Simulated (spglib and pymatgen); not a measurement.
A powder of LiTbSe2 is trigonal.

Simulated powder pattern, Fe Kα, λ = 1.93735 Å (kinematic, ideal powder, no thermal factors, no anomalous dispersion; the 18 strongest lines at most, above 1 %, up to 2θ = 90°):

| 2θ (°) | I/Imax (%) |
|---|---|
| 17.23 | 52 |
| 32.43 | 38 |
| 39.71 | 100 |
| 43.58 | 19 |
| 52.78 | 9.3 |
| 53.39 | 3.8 |
| 56.83 | 37 |
| 57.99 | 34 |
| 59.85 | 14 |
| 66.97 | 5.3 |
| 71.55 | 19 |
| 73.60 | 5.9 |
| 74.24 | 4.2 |
| 75.76 | 3.2 |
| 81.26 | 2.9 |
| 81.75 | 7.1 |
| 85.57 | 12 |
| 89.61 | 3.1 |

Index the lines and give the lattice centring and cell parameters.

Centring R, a = b = 4.071 Å, c = 19.405 Å, α = β = 90.00°, γ = 120.00°. Lines: 17.23° (0003), 32.43° (1 0 -1 1), 39.71° (1 0 -1 4), 43.58° (0 1 -1 5), 52.78° (1 0 -1 7), 53.39° (0009), 56.83° (1 1 -2 0), 57.99° (0 1 -1 8), 59.85° (1 1 -2 3), 66.97° (0 2 -2 1), 71.55° (0 2 -2 4), 73.60° (0 0 0 12), 74.24° (2 0 -2 5), 75.76° (0 1 -1 11), 81.26° (0 2 -2 7), 81.75° (1 1 -2 9), 85.57° (2 0 -2 8), 89.61° (1 0 -1 13). The structure behind the pattern has space group R-3m, hexagonal axes (No. 166); the lines alone need not fix it.

Coordinates from mp-15793 of the Materials Project (computed, not measured). Worked out with spglib and pymatgen to 0.01 Å.
